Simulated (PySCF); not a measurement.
Gas-phase reaction: 2 BCl + Cl2 ⇌ 2 BCl2

Method: PySCF energies (xtb for GFN2) plus ideal-gas RRHO corrections (1 bar). 'Table' is the NASA 1993 thermochemical table (part measured, part estimated). After a fit of one offset per element over all species, the range-separated, M06-2X, PBE0/def2-QZVP and CCSD(T)/def2-TZVPP enthalpies, where run, lie to one side of the table for BCl (+35 kJ/mol), BCl2 (+48 kJ/mol): a fault of the table's entry, another state or a shared error of the levels is possible; this was not checked at source. † marks an energy on the PBE0/def2-TZVP geometry and frequencies; other levels use their own. MP2 and CCSD(T) freeze the core. 6-31G* has spherical d functions here. Open shells (unrestricted): BCl2 (multiplicity 2); the rest are closed-shell singlets. GFN2 has no spin-polarisation term. B3LYP is the form with VWN-RPA correlation. MP2 isn't extrapolated to the basis-set limit; its ΔH°(298 K) is -525.1 kJ in def2-SVP and -478.4 kJ in def2-TZVPP. CCSD(T) isn't extrapolated to the basis-set limit; its ΔH°(298 K) is -454.8 kJ in def2-SVP and -416.1 kJ in def2-TZVPP. The harmonic model lacks anharmonicity and excited electronic states, which grow with temperature; levels with a mode under 35 cm⁻¹ are left out. The table's entry may be an old estimate for BCl, BCl2 (not checked at source).

log10 K (1 bar standard state):

| T (K) | table | B3LYP/6-31G* | CCSD(T)/def2-SVP† | GFN2-xTB | HF/def2-TZVP† | MP2/def2-TZVPP† |
|---|---|---|---|---|---|---|
| 500 | 40.7 | 44.0 | 41.8 | 30.5 | 45.7 | 44.3 |
| 600 | 33.0 | 35.7 | 33.9 | 24.5 | 37.1 | 35.9 |
| 1000 | 17.6 | 19.1 | 18.0 | 12.6 | 20.0 | 19.3 |
| 1200 | 13.8 | 14.9 | 14.1 | 9.6 | 15.7 | 15.1 |
| 2000 | 6.2 | 6.7 | 6.2 | 3.7 | 7.1 | 6.8 |
Ten kJ in ΔG° is worth 1.04 decades in K at 500 K and 0.26 at 2000 K.
